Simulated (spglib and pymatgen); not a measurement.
Space group Cmcm (No. 63); a = 4.074 Å, b = 14.435 Å, c = 9.261 Å, α = β = γ = 90.00°

```
atom  site  symmetry       x       y       z
----  ----  --------  ------  ------  ------
Yb      4a     2/m..  0.0000  0.0000  0.0000
Sm      4c       m2m  0.0000  0.2483  0.7500
Se      4c       m2m  0.0000  0.1113  0.2500
Se      8f       m..  0.0000  0.3572  0.0761
```

In the conventional cell, repeated periodically, the Sm atom at (0.0000, 0.2483, 0.7500) of the first cell is removed; no atom relaxes.

### Question
Give the symmetry of the changed crystal and its independent sites.

### Answer
Orthorhombic, point group mm2 (order 4, from 8), Pearson symbol oP19. Geometry alone; nothing is said of energy. Sites in one of the equivalent settings:

Space group Pmm2 (No. 25); a = 4.0740 Å, b = 9.2606 Å, c = 14.4350 Å, α = β = γ = 90.00°

```csv
atom,site,symmetry,x,y,z
Yb,2g,m..,0.0000,0.2500,0.0000
Sm,1d,mm2,0.5000,0.5000,0.7483
Se,1c,mm2,0.5000,0.0000,0.6113
Se,1b,mm2,0.0000,0.5000,0.8887
Se,2g,m..,0.0000,0.3261,0.6428
Se,2h,m..,0.5000,0.1739,0.8572
Yb,2h,m..,0.5000,0.2500,0.5000
Sm,1b,mm2,0.0000,0.5000,0.2483
Sm,1c,mm2,0.5000,0.0000,0.2517
Se,1a,mm2,0.0000,0.0000,0.1113
Se,1d,mm2,0.5000,0.5000,0.3887
Se,2h,m..,0.5000,0.3261,0.1428
Se,2g,m..,0.0000,0.1739,0.3572
```

The structure is the DFT-relaxed one (GGA, GGA+U or r2SCAN) of Materials Project entry mp-11788. (spglib and pymatgen; tolerance 0.01 Å.)
